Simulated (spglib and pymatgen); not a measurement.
```cif
data_Sn16Zr8
_chemical_formula_sum 'Zr8 Sn16'
_space_group_name_H-M_alt 'Fddd :1'
_space_group_IT_number 70
_space_group_name_Hall 'F 2 2 -1d'
_cell_length_a 5.70489
_cell_length_b 9.66181
_cell_length_c 9.94222
_cell_angle_alpha 90.000
_cell_angle_beta 90.000
_cell_angle_gamma 90.000
loop_
_atom_site_label
_atom_site_type_symbol
_atom_site_symmetry_multiplicity
_atom_site_Wyckoff_symbol
_atom_site_fract_x
_atom_site_fract_y
_atom_site_fract_z
_atom_site_occupancy
Zr1 Zr 8 b 0.50000 0.50000 0.50000 1
Sn1 Sn 16 f 0.00000 0.16925 0.00000 1
```

Do the factor-group analysis of the Γ-point phonons.

Point group mmm, 6 atoms in the primitive cell, 18 modes. Γ = Ag + 3B1g + 2B2g + 3B3g + Au + 3B1u + 2B2u + 3B3u. Acoustic: B1u + B2u + B3u. IR active: 2B1u + B2u + 2B3u. Raman active: Ag + 3B1g + 2B2g + 3B3g. Silent: Au. (Labels as in phonopy's character tables, standard setting.)

Structure: Materials Project mp-755328, relaxed with DFT. Analysis: spglib and pymatgen, 0.01 Å.
